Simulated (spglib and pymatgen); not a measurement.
YCBr structure problem

The cell below is in an arbitrary setting: basis, origin, orientation and order of atoms are not standard.

```cif
data_C4Br4Y4
_chemical_formula_sum 'Br4 C4 Y4'
_space_group_name_H-M_alt 'P 1'
_space_group_IT_number 1
_cell_length_a 3.97412
_cell_length_b 10.83480
_cell_length_c 11.34741
_cell_angle_alpha 41.914
_cell_angle_beta 114.410
_cell_angle_gamma 91.868
loop_
_space_group_symop_operation_xyz
  'x, y, z'
loop_
_atom_site_label
_atom_site_type_symbol
_atom_site_fract_x
_atom_site_fract_y
_atom_site_fract_z
_atom_site_occupancy
Br1 Br 0.55812 0.79349 0.71874 1
Br2 Br 0.48438 0.25662 0.58987 1
Br3 Br 0.55812 0.29349 0.21874 1
Br4 Br 0.48438 0.75662 0.08987 1
C1 C 0.97163 0.00025 0.21694 1
C2 C 0.07087 0.54987 0.59166 1
C3 C 0.97163 0.50025 0.71694 1
C4 C 0.07087 0.04987 0.09166 1
Y1 Y 0.75959 0.89423 0.43052 1
Y2 Y 0.75959 0.39423 0.93052 1
Y3 Y 0.28291 0.65589 0.37808 1
Y4 Y 0.28291 0.15589 0.87808 1
```

Problem. Determine the space group and list the independent atoms.

Solution. Monoclinic, point group 2/m, Pearson symbol mS12; the primitive cell holds 6 atoms. Sites, in one of the equivalent choices of origin:

Space group C2/m (No. 12); a = 6.987 Å, b = 3.789 Å, c = 10.151 Å, α = γ = 90.00°, β = 99.37°

```tsv
atom	site	symmetry	x	y	z
Y	4i	m	0.4070	0.0000	0.1454
C	4i	m	0.0875	0.0000	0.0378
Br	4i	m	0.2040	0.0000	0.6671
```

Coordinates from mp-643367 of the Materials Project (computed, not measured). By spglib and pymatgen, symprec 0.01 Å.
